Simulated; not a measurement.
# Is TiZnB in the AlB2 type a stable metal?, part 3 of 3

The plan: relax TiZnB in the AlB2 type, check its phonons, and, if the lattice is stable, compute its Eliashberg function and ρ(T).

DFT PBEsol, scalar-relativistic, plane waves, PAW; PAW set soft_1.

So far, highest frequency, solved or plainly interpolated (cm⁻¹): step 5 (phonons: q 2×2×2, k 6×6×6) 591; step 6 (k-mesh 9×9×8, q mesh 3×3×2) 606. Also lowest on path (cm⁻¹): step 5 -74.8; step 6 -69.4. The relaxed cell has a = 3.616, c = 3.051 Å (conventional setting).

The structure was built from a prototype and need not be the compound's stable phase.

### 7. Lattice stability: Fermi–Dirac smearing of 0.3 eV

The phonons are repeated on the same meshes with a wide Fermi–Dirac smearing, to see whether the soft mode comes from sharp features of the Fermi surface.

File input.yaml:

```yaml
crystal:
  lattice:
    - [3.6155779241, -2.9622e-06, 0.0]
    - [-1.8077863968, 3.1311838127, 0.0]
    - [0.0, 0.0, 3.0514943358]
  atoms:
    - { symbol: Ti, position: [0.0, 0.0, 0.0] }
    - { symbol: B, position: [0.3333333333, 0.6666666667, 0.5] }
    - { symbol: Zn, position: [0.6666666667, 0.3333333333, 0.5] }
kpoints:
  mp_grid: { grid: [9, 9, 8] }
hamiltonian:
  xc: pbesol
  pseudopotentials: { kind: paw, paw: { folder: soft_1 }, xc_functional: pbe }
scf:
  occupations: { method: fermi_dirac, width: 0.3 }
output:
  eigenvalues: true
phonons:
  method: dfpt
  qmesh: [3, 3, 2]
  temperatures: { t_max: 1000, t_step: 50 }
  qpath:
    path:
      - [[0.0, 0.0, 0.0], [0.5, 0.0, 0.0], [0.33333333, 0.33333333, 0.0], [0.0, 0.0, 0.0], [0.0, 0.0, 0.5], [0.5, 0.0, 0.5], [0.33333333, 0.33333333, 0.5], [0.0, 0.0, 0.5]]
      - [[0.5, 0.0, 0.5], [0.5, 0.0, 0.0]]
      - [[0.33333333, 0.33333333, 0.5], [0.33333333, 0.33333333, 0.0]]
    npoints: 10
```

On the command line:

```bash
$ dft run input.yaml --threads 4 --pin off --max-ram 12288MiB --backend cpu --events-out ev --progress --plain --runs-dir out
```

Numbers of over 12 decimals in the logs are rounded to 6 here.

What it wrote:

```text
band count auto-derived: 19 (N_el = 27.0; filled up to band 14; 18 by the electrons, moments and atoms)
[...]
Crystal: 3 atoms, lattice volume = 34.546 Å³
Basis set: ecut = 420 eV, 659 PW (Γ), exchange–correlation on 50×50×48 points (8 copies of the dense FFT grid, shifted against one another)
Bands: 19, of which v1, the nominal top of the filled ones, is band 14 counted from 1 (13 counted from 0)
Symmetry: 12 space group operations
k-points: 60 of 648 (time reversal used)
[...]
SCF iter   1: F=—  HF=-5909.446943 eV  |F-HF|=—  |Δ(HF+E_count)|=         —  Δρ=1.38e-1  dr2=5.43e0  ethr=3.10e-3  ⟨swp⟩=4.8  Hψ=5494  notcnv=0
[...]
SCF iter  11: F=-5908.198748 eV  HF=-5908.198748 eV  |F-HF|=1.82e-12  |Δ(HF+E_count)|=  9.09e-13  Δρ=2.92e-8  dr2=2.00e-13  ethr=1.00e-12  ⟨swp⟩=5.8  Hψ=4996  notcnv=0
SCF 1 converged in 11 iterations: F = -5908.198748 eV  dr2 = 2.00e-13
[...]
SCF converged after 11 iterations
Free energy (F): -5908.198748 eV
[...]
Internal energy: -5907.772178 eV  (E = F + TS)
E sigma→0 (E₀):  -5907.985463 eV
Entropy (-TS):   -0.426570 eV (-142.190 meV/atom)
Fermi energy:    13.559960 eV
[...]
--- Band table (eV; the first three rows and the last of 60) ---
  k-point 0: bands = [... 10 lower, 11.8556, 11.8556, 12.8726, 15.4869, 15.4869, 15.5488, 17.5212, 17.7576, ... 1 higher]
  k-point 1: bands = [... 10 lower, 12.0753, 12.0753, 12.5478, 15.0180, 15.0180, 15.2076, 17.6711, 17.8607, ... 1 higher]
  k-point 2: bands = [... 10 lower, 11.1346, 12.6995, 12.6995, 14.2696, 14.2696, 15.4662, 17.4021, 17.4021, ... 1 higher]
  k-point 59: bands = [... 10 lower, 8.4986, 10.8171, 11.1506, 11.9812, 15.9246, 16.8163, 16.8174, 17.1253, ... 1 higher]
[...]
ASR residual: 4.142e-3 → 0.000e0 eV/Å²; symmetrization residual: 6.924e-7 eV/Å²
  ASR residual per site (eV/Å²): 4.14e-3 2.28e-4 1.84e-4
  Γ frequencies (cm⁻¹): 0.00 0.00 0.00 159.66 253.48 300.20 300.20 552.03 552.03
--- Phonons (arbitrary-q DFPT): 6 irreducible q on the 3×3×2 mesh ---
[...]
interpolated dispersion: 93 rows × 9 modes
[...]
```

It took 2.4 min on 4 threads of INTEL XEON PLATINUM 8581C at 2.10GHz (Emerald Rapids), shared host; peak memory 1.2 GiB; 9.1 min of CPU time.

This step gave:

| Quantity | Value |
| --- | --- |
| share of imaginary modes in the plain interpolation between solved wavevectors | 0.0119 |
| highest frequency, solved or plainly interpolated | 603.6 cm⁻¹ |

Solved on the 3×3×2 mesh alone; all other wavevectors are interpolated. Phonon branches along the path, in cm⁻¹:

```tsv
point	branch 1	branch 2	branch 3	branch 4	branch 5	branch 6	branch 7	branch 8	branch 9
Γ	0	0	0	160	254	300	300	552	552
halfway	83	115	156	164	250	282	294	562	564
M	106	151	183	199	243	281	293	574	577
halfway	123	161	182	205	240	256	313	557	595
K	139	174	180	212	237	242	323	550	604
halfway	96	129	165	172	248	270	302	557	575
Γ	0	0	0	160	254	300	300	552	552
halfway	123	123	136	199	287	288	288	546	546
A	138	190	190	253	264	264	329	541	541
halfway	97	194	202	221	253	281	332	549	550
L	-69	190	198	233	245	270	348	560	563
halfway	-62	150	225	241	243	276	343	557	570
H	-56	133	215	243	264	278	338	557	575
halfway	82	176	221	223	247	283	333	549	555
A	138	190	190	253	264	264	329	541	541
jump to L	-69	190	198	233	245	270	348	560	563
halfway	82	147	198	214	251	276	319	567	570
M	106	151	183	199	243	281	293	574	577
jump to H	-56	133	215	243	264	278	338	557	575
halfway	103	158	172	210	266	302	303	553	590
K	139	174	180	212	237	242	323	550	604
```

The phonon branches as a text plot (rows in cm⁻¹):

```
    590 |      ********                                  ********
    562 |*********************       ************   *************
    534 |                     *******           ****
    505 |
    477 |
    449 |
    421 |
    393 |
    365 |
    337 |                        **********************    **
    309 |**     *************  **                      **    ****
    281 |  ******      ***   **** ***************** * ******* *
    253 |********************   ************************ **  ****
    225 |         **           *   ***************  *****  **
    197 |    ****** ***      **  ********       *****************
    169 |********************  **        *     *     **  **  ****
    141 |  * **** *** **      ******      *****   **   * ****  **
    113 |   * ****   ** *    **     *           **     ****  **
     85 | ****         ***           *         *
     57 | **            **  *                         *     *
     29 |**               **          *
      1 |
    -27 |                                     *      *     *
    -55 |                              *******      *
         Γ     M   K      Γ      A      L  H      A|L    M|H    K
```

Lowest modes at the softest wavevector of the mesh. The modes at q = (-0.333, -0.333, 0.500) (shares of kinetic energy by element, %) (negative means imaginary):

```tsv
mode	frequency (cm⁻¹)	Ti %	B %	Zn %
1	-56.0	39	0	61
2	133.2	27	6	67
3	214.9	63	37	0
4	242.9	37	63	0
5	264.2	0	0	100
6	278.2	61	0	39
```

Among the solved wavevectors the lowest mode, translations apart, is -56 cm⁻¹, imaginary.

### 8. What came out

```
phonon run of the rows without a label of their own : PBEsol, q 3×3×2, k 9×9×8
softest mode on the q mesh                          : -55.1 cm⁻¹ at q = (-0.333, -0.333, 0.5)
highest frequency, solved or plainly interpolated   : 606 cm⁻¹
```

What this shows: The lattice is dynamically unstable at this level: a mode at q = (-0.333, -0.333, 0.5) is imaginary, 55.1i cm⁻¹, so no harmonic coupling constant or resistivity is defined for this structure. These meshes are coarse, and single modes of a metal can move by tens of cm⁻¹ with the k mesh. The coarser mesh found an imaginary mode at another wavevector, which this mesh lacks. The phonon runs are not spin-polarised. The PAW files were made for PBE; under other functionals the run regenerates their frozen core. The structure was built by hand as an ordered model, and its stability against other phases was not tested.

[Logs are printed without paths, hosts, clocks, repeated set-up lines and the standing remarks that a program may print on its own settings, such as how far it seeks lower states.]

[Hosts, paths, dates, database ids (printed as entryN), source tags and the programs' standing remarks are cut or masked in the printed files.]
